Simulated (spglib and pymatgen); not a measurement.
**Te3Pd13: a form to analyse**

A powder of Te3Pd13 is cubic.

Simulated powder pattern, Cu Kα1, λ = 1.54056 Å (kinematic, ideal powder, no thermal factors, no anomalous dispersion; the 18 strongest lines at most, above 1 %, up to 2θ = 90°):

```
2θ (°)  I/Imax (%)
------  ----------
36.43          4.2
39.79          100
55.04          3.7
57.54           15
72.23           28
76.97          3.7
85.78          8.6
```

Task: What lattice and cell parameters give these lines?

Result: With 1/d² = (h² + k² + l²)/a², the values of sin²θ stand in the ratios 27 : 32 : 59 : 64 : 96 : 107 : 128. Centring F, a = 12.804 Å, b = 12.804 Å, c = 12.804 Å, α = 90.00°, β = 90.00°, γ = 90.00°. Lines: 36.43° (511)+(333), 39.79° (440), 55.04° (731)+(553), 57.54° (800), 72.23° (844), 76.97° (951)+(773), 85.78° (880). The structure behind the pattern has space group Fd-3m, origin choice 1 (No. 227); the lines alone need not fix it.

Coordinates from mp-638586 of the Materials Project (computed, not measured). Analysis: spglib and pymatgen, 0.01 Å.
